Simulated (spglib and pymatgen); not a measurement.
**PrAlCu4: one structure**

```
CELL_PARAMETERS angstrom
      5.34283     0.00000     0.00000
     -2.67142     4.62703     0.00000
      0.00000     0.00000     4.02878
ATOMIC_POSITIONS crystal
  Pr 0.00000 0.00000 0.00000
  Al 0.33333 0.66667 0.00000
  Cu 0.66667 0.33333 0.00000
  Cu 0.50092 0.00184 0.50000
  Cu 0.50092 0.49908 0.50000
  Cu 0.99816 0.49908 0.50000
```

Question: Compute the reciprocal basis b1, b2, b3 (a_i·b_j = 2π δ_ij).

Answer: rows in 1/Å:
```
1.1760  0.6790  0.0000
0.0000  1.3579  0.0000
0.0000  0.0000  1.5596
```

Zone volume 2.491 Å⁻³.

Question: How many irreducible k-points remain of a Γ-centred 7×7×8 mesh, with time reversal?

Answer: 40 of 392.

Question: Which high-symmetry points and path would a band plot use?

Answer: This is not unique; one that fits is the path of Hinuma et al. (seekpath, lattice type hP2): Γ–M, M–K, K–Γ, Γ–A, A–L, L–H, H–A, L–M, H–K.

```csv
point,k1,k2,k3
Γ,0.0000,0.0000,0.0000
M,0.5000,0.0000,0.0000
K,0.3333,0.3333,0.0000
A,0.0000,0.0000,0.5000
L,0.5000,0.0000,0.5000
H,0.3333,0.3333,0.5000
```

Structure: Materials Project mp-1219691, relaxed with DFT. By spglib and pymatgen, symprec 0.01 Å.
